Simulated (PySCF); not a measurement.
Gas-phase reaction: SiH₃F + SiHF₃ ⇌ 2 SiHF₂ + H₂

Energies from PySCF, thermal terms from the rigid-rotor harmonic-oscillator model, ideal gas at 1 bar. † marks an energy on the PBE0/def2-TZVP geometry and frequencies; other levels use their own. CCSD(T) freezes the core. 6-31G* has spherical d functions here. Open shells (unrestricted): SiHF₂ (multiplicity 2); the rest are closed-shell singlets. B3LYP is the form with VWN-RPA correlation. SiHF₂: computed as isolated molecules; such fragments, hydroxides, amides, oligomers or adducts are transient or little studied in the gas. CCSD(T) isn't extrapolated to the basis-set limit; its ΔH°(298 K) is 384.3 kJ in def2-SVP and 383.9 kJ in def2-TZVPP. The harmonic model lacks anharmonicity and excited electronic states, which grow with temperature; levels with a mode under 35 cm⁻¹ are left out.

ΔH° and ΔS° at 298 K: B3LYP/6-31G* 364 kJ, 158 J/K; BLYP/def2-TZVP† 333 kJ, 158 J/K; CCSD(T)/def2-SVP† 384 kJ, 158 J/K.

**Question.** With the heat capacities included, give log10 K (1 bar) at 600, 1000, 1200, 1600, 2000 K from B3LYP/6-31G*, BLYP/def2-TZVP†, CCSD(T)/def2-SVP†.

**Answer.** 
```csv
T (K),B3LYP/6-31G*,BLYP/def2-TZVP†,CCSD(T)/def2-SVP†
600,-23.3,-20.6,-25.1
1000,-10.5,-8.9,-11.5
1200,-7.3,-6.0,-8.2
1600,-3.3,-2.3,-4.0
2000,-1.0,-0.2,-1.5
```
